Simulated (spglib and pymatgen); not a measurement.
**Zr2Ir: a form to analyse**

The cell below is in an arbitrary setting: basis, origin, orientation and order of atoms are not standard.

```cif
data_Ir8Zr16
_chemical_formula_sum 'Ir8 Zr16'
_space_group_name_H-M_alt 'P 1'
_space_group_IT_number 1
_cell_length_a 8.84082
_cell_length_b 15.31274
_cell_length_c 8.84081
_cell_angle_alpha 150.000
_cell_angle_beta 120.000
_cell_angle_gamma 54.736
loop_
_space_group_symop_operation_xyz
  'x, y, z'
loop_
_atom_site_label
_atom_site_type_symbol
_atom_site_fract_x
_atom_site_fract_y
_atom_site_fract_z
_atom_site_occupancy
Ir1 Ir 0.75722 0.76344 0.39646 1
Ir2 Ir 0.36154 0.76344 0.39646 1
Ir3 Ir 0.70506 0.31560 0.39646 1
Ir4 Ir 0.75722 0.76344 0.79214 1
Ir5 Ir 0.30938 0.71128 0.79214 1
Ir6 Ir 0.30938 0.31560 0.00078 1
Ir7 Ir 0.75722 0.36776 0.00078 1
Ir8 Ir 0.30938 0.31560 0.39646 1
Zr1 Zr 0.72123 0.10159 0.77060 1
Zr2 Zr 0.97123 0.35159 0.77060 1
Zr3 Zr 0.09537 0.72745 0.39646 1
Zr4 Zr 0.53330 0.53952 0.89646 1
Zr5 Zr 0.97123 0.97745 0.02232 1
Zr6 Zr 0.72123 0.10159 0.39646 1
Zr7 Zr 0.53330 0.03952 0.89646 1
Zr8 Zr 0.53330 0.53952 0.39646 1
Zr9 Zr 0.09537 0.72745 0.02232 1
Zr10 Zr 0.34537 0.97745 0.02232 1
Zr11 Zr 0.03330 0.53952 0.39646 1
Zr12 Zr 0.72123 0.72745 0.02232 1
Zr13 Zr 0.34537 0.35159 0.77060 1
Zr14 Zr 0.34537 0.97745 0.39646 1
Zr15 Zr 0.97123 0.35159 0.39646 1
Zr16 Zr 0.09537 0.10159 0.77060 1
```

Q: Find the space group, the conventional cell and the occupied Wyckoff positions.

A: Cubic, point group m-3m, Pearson symbol cF96; the primitive cell holds 24 atoms. Sites, in one of the equivalent choices of origin:

Space group Fd-3m, origin choice 1 (No. 227); a = b = c = 12.503 Å, α = β = γ = 90.00°

```tsv
atom	site	symmetry	x	y	z
Zr	16c	.-3m	0.1250	0.1250	0.1250
Zr	48f	2.mm	0.0000	0.0000	0.3129
Ir	32e	.3m	0.3489	0.3489	0.3489
```

Structure: Materials Project mp-1191706, relaxed with DFT. Analysis: spglib and pymatgen, 0.01 Å.
